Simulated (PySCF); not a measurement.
Gas-phase reaction: Ga2F6 → 2 GaF + 2 F2

Method: PySCF energies plus ideal-gas RRHO corrections (1 bar). † marks an energy on the PBE0/def2-TZVP geometry and frequencies; other levels use their own. MP2 freezes the core. 6-31G* has spherical d functions here. All species are closed-shell singlets. B3LYP is the form with VWN-RPA correlation. Ga: all electrons, no relativistic terms. Ga2F6: computed as isolated molecules; such fragments, hydroxides, amides, oligomers or adducts are transient or little studied in the gas. MP2 isn't extrapolated to the basis-set limit; its ΔH°(298 K) is 1644.7 kJ in def2-SVP and 1615.8 kJ in def2-TZVPP. The harmonic model lacks anharmonicity and excited electronic states, which grow with temperature; levels with a mode under 35 cm⁻¹ are left out. Soft modes under 120 cm⁻¹ make the harmonic entropy rough for Ga2F6.

ΔH° and ΔS° at 298 K: B3LYP/6-31G* 1396 kJ, 433 J/K; MP2/def2-SVP† 1645 kJ, 431 J/K; PBE/def2-TZVP† 1353 kJ, 431 J/K; PBE0/def2-SVP† 1493 kJ, 431 J/K.

Question: With the heat capacities included, give log10 K (1 bar) at 600, 800, 1400, 2000, 2500 K from B3LYP/6-31G*, MP2/def2-SVP†, PBE/def2-TZVP†, PBE0/def2-SVP†.

Answer: 
```
T (K)  B3LYP/6-31G*  MP2/def2-SVP†  PBE/def2-TZVP†  PBE0/def2-SVP†
-----  ------------  -------------  --------------  --------------
600           -99.2         -120.9           -95.6          -107.7
800           -69.0          -85.4           -66.3           -75.5
1400          -30.6          -40.0           -29.1           -34.3
2000          -15.5          -22.1           -14.4           -18.1
2500           -8.5          -13.8            -7.7           -10.6
```
